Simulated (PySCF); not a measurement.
Gas-phase reaction: Cl2 + 3 GeHCl ⇌ GeH3Cl + 2 GeCl2

Method: PySCF energies plus ideal-gas RRHO corrections (1 bar). † marks an energy on the PBE0/def2-TZVP geometry and frequencies. MP2 and CCSD(T) freeze the core. All species are closed-shell singlets. Ge: all electrons, no relativistic terms. GeHCl: computed as isolated molecules; such fragments, hydroxides, amides, oligomers or adducts are transient or little studied in the gas. MP2 isn't extrapolated to the basis-set limit; its ΔH°(298 K) is -592.1 kJ in def2-SVP and -591.5 kJ in def2-TZVPP. CCSD(T) isn't extrapolated to the basis-set limit; its ΔH°(298 K) is -552.2 kJ in def2-SVP and -554.8 kJ in def2-TZVPP. The harmonic model lacks anharmonicity and excited electronic states, which grow with temperature; levels with a mode under 35 cm⁻¹ are left out.

```tsv
level	ΔE electronic, kJ	ΔH°(298 K), kJ	ΔS°(298 K), J/K	ΔG°(2500 K), kJ
BLYP/def2-TZVP†	-515	-501	-161	-117
CCSD(T)/def2-SVP†	-566	-552	-161	-168
HF/def2-TZVP†	-556	-542	-161	-158
MP2/def2-TZVPP†	-606	-591	-161	-208
PBE/def2-TZVP†	-548	-533	-161	-149
PBE0/def2-QZVP†	-563	-549	-161	-165
r2SCAN/def2-TZVP†	-589	-574	-161	-190
ωB97X-V/def2-TZVP†	-571	-557	-161	-173
```
ΔH° is lowest at MP2/def2-TZVPP† and highest at BLYP/def2-TZVP†. No reference value is set beside these.
